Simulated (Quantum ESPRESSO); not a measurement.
Worked example: relaxation of the atoms of MgSe (I4mm, 2 atoms in the cell) in Quantum ESPRESSO.

Method of the run: LDA (PZ), GBRV 1.5 ultrasoft (LDA) pseudopotentials (plane waves; Quantum ESPRESSO).

The input file:

```fortran
&control
    calculation = 'relax',
    prefix = 'mgse',
    outdir = './tmp/',
    pseudo_dir = './',
    forc_conv_thr = 1.9e-03,
/
&system
    ibrav = 0,
    nat = 2,
    ntyp = 2,
    ecutwfc = 40,
    ecutrho = 200,
    occupations = 'smearing',
    smearing = 'fermi-dirac',
    degauss = 0.00147,
/
&electrons
    conv_thr = 1.0d-10,
/
&ions
/
ATOMIC_SPECIES
Mg    24.3050  mg_lda_v1.4.uspp.F.UPF
Se    78.9710  se_lda_v1.uspp.F.UPF
CELL_PARAMETERS angstrom
   0.000000000     2.743650000     2.743650000
   2.743650000     0.000000000     2.743650000
   2.743650000     2.743650000     0.000000000
ATOMIC_POSITIONS crystal
Mg    0.027336000    0.027336000   -0.027336000
Se    0.500000000    0.500000000    0.500000000
K_POINTS automatic
8 8 8  0 0 0
```

The program printed (abridged):

```
     Self-consistent Calculation

     iteration #  1     ecut=    40.00 Ry     beta= 0.70

     Threshold (ethr) on eigenvalues was too large:
     Diagonalizing with lowered threshold

     total energy              =    -168.39386616 Ry
     estimated scf accuracy    <       0.15049410 Ry

     iteration #  2     ecut=    40.00 Ry     beta= 0.70

     total energy              =    -168.43261089 Ry
     estimated scf accuracy    <       0.01993251 Ry

     iteration #  3     ecut=    40.00 Ry     beta= 0.70

     total energy              =    -168.43656549 Ry
     estimated scf accuracy    <       0.00052275 Ry

   [... 3 blocks of this kind left out ...]

     iteration #  7     ecut=    40.00 Ry     beta= 0.70

     total energy              =    -168.43662626 Ry
     estimated scf accuracy    <          2.2E-10 Ry

     iteration #  8     ecut=    40.00 Ry     beta= 0.70
     End of self-consistent calculation

     the Fermi energy is     6.9153 ev

!    total energy              =    -168.43662626 Ry
     estimated scf accuracy    <          4.0E-12 Ry
     smearing contrib. (-TS)   =      -0.00000000 Ry
     internal energy E=F+TS    =    -168.43662626 Ry

     convergence has been achieved in   8 iterations

     Forces acting on atoms (cartesian axes, Ry/au):

     atom    1 type  1   force =     0.00000000    0.00000000   -0.01275159
     atom    2 type  2   force =     0.00000000    0.00000000    0.01275159

     Total force =     0.018033     Total SCF correction =     0.000002

     BFGS Geometry Optimization
     Energy error            =      3.3E-04 Ry
     Gradient error          =      1.3E-02 Ry/Bohr

     number of scf cycles    =   1
     number of bfgs steps    =   0

   [... lines left out ...]
     the Fermi energy is     6.8973 ev
!    total energy              =    -168.43831265 Ry
     Total force =     0.000058     Total SCF correction =     0.000002
     bfgs converged in   7 scf cycles and   6 bfgs steps
   [... lines left out ...]
     (criteria: energy <  1.0E-04 Ry, force <  1.9E-03 Ry/Bohr)

     End of BFGS Geometry Optimization

     Final energy             =    -168.4383126502 Ry

     File ./tmp/mgse.bfgs deleted, as requested
Begin final coordinates

ATOMIC_POSITIONS (crystal)
Mg               0.0137210146        0.0137210146       -0.0137210146
Se               0.5136149854        0.5136149854        0.4863850146
End final coordinates

   JOB DONE.
```

The run converged.  The full log also holds: “WARNING: bfgs curvature condition failed, Theta= 0.900”.

Summary of the result:
```
Property                                                  Value
------------------------------------------------  -------------
Free energy E − TS                                -2291.7200 eV
Top of the valence band (on the code's own zero)        5.74 eV
Gap on the k-point mesh                                 1.62 eV
Largest force (vector length)                        0.001 eV/Å
Relaxation steps                                              6
```

The starting cell has typed, rounded lattice constants, without a prior relaxation at this level. Its lattice was rescaled by up to half a per cent. For this run, on top of that: one atom moved by 0.15 angstrom. The relaxation keeps the symmetry of its start, so its end need not be a minimum.

Cost on one core of a shared machine: roughly 70 s.
